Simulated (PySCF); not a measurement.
Gas-phase reaction: 4 NH₃ + 2 GaCl + 2 GaCl₂ → 3 GaCl₂NH₂ + GaH₃.NH₃

Method: PySCF energies plus ideal-gas RRHO corrections (1 bar). † marks an energy on the PBE0/def2-TZVP geometry and frequencies; other levels use their own. CCSD(T) freezes the core. 6-31G* has spherical d functions here. Open shells (unrestricted): GaCl₂ (multiplicity 2); the rest are closed-shell singlets. B3LYP is the form with VWN-RPA correlation. Ga: all electrons, no relativistic terms. Adducts (GaH₃.NH₃) have no counterpoise correction, and HF, PBE, BLYP, B3LYP and PBE0 lack dispersion. GaCl₂, GaCl₂NH₂, GaH₃.NH₃: computed as isolated molecules; such fragments, hydroxides, amides, oligomers or adducts are transient or little studied in the gas. CCSD(T) isn't extrapolated to the basis-set limit. Warning, point group unlike the PBE0 one: GaCl₂NH₂ (B3LYP/6-31G*).

```
level               ΔH°(298 K), kJ
------------------  --------------
B3LYP/6-31G*                  -291
BLYP/def2-TZVP†               -220
CCSD(T)/def2-SVP†                ?
HF/6-31G*                        ?
LDA/def2-TZVP†                   ?
ωB97M-V/def2-TZVP†            -390
ωB97X-V/def2-TZVP†            -446
```

Problem. What belongs in the gaps?

Solution. 
- CCSD(T)/def2-SVP†, ΔH°(298 K), kJ: -464
- HF/6-31G*, ΔH°(298 K), kJ: -309
- LDA/def2-TZVP†, ΔH°(298 K), kJ: -491
